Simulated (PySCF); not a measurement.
Gas-phase reaction: 3 SbCl5 + 2 SbH3 ⇌ 3 H2 + 5 SbCl3

Method: PySCF energies (xtb for GFN2) plus ideal-gas RRHO corrections (1 bar). † marks an energy on the PBE0/def2-TZVP geometry and frequencies; other levels use their own. All species are closed-shell singlets. B3LYP is the form with VWN-RPA correlation. Sb: scalar-relativistic def2 core potential, no spin-orbit coupling. The harmonic model lacks anharmonicity and excited electronic states, which grow with temperature; levels with a mode under 35 cm⁻¹ are left out. Soft modes under 120 cm⁻¹ make the harmonic entropy rough for SbCl5, SbCl3.

| level | ΔE electronic, kJ | ΔH°(298 K), kJ | ΔS°(298 K), J/K | ΔG°(1800 K), kJ |
|---|---|---|---|---|
| B3LYP/def2-TZVP† | -760 | -772 | 407 | -1495 |
| GFN2-xTB | -731 | -742 | 368 | -1384 |
| PBE/def2-SVP | -642 | -652 | 404 | -1365 |
| PBE/def2-TZVP† | -696 | -708 | 407 | -1431 |
| PBE0/def2-QZVP† | -663 | -675 | 407 | -1398 |
| PBE0/def2-SVP† | -615 | -628 | 407 | -1351 |
| PBE0/def2-TZVP | -659 | -671 | 407 | -1394 |
| LDA/def2-TZVP† | -560 | -572 | 407 | -1295 |
| ωB97M-V/def2-TZVP† | -640 | -652 | 407 | -1375 |
| ωB97X-V/def2-TZVP† | -629 | -642 | 407 | -1365 |
ΔH° is lowest at B3LYP/def2-TZVP† and highest at LDA/def2-TZVP†. No reference value is set beside these.
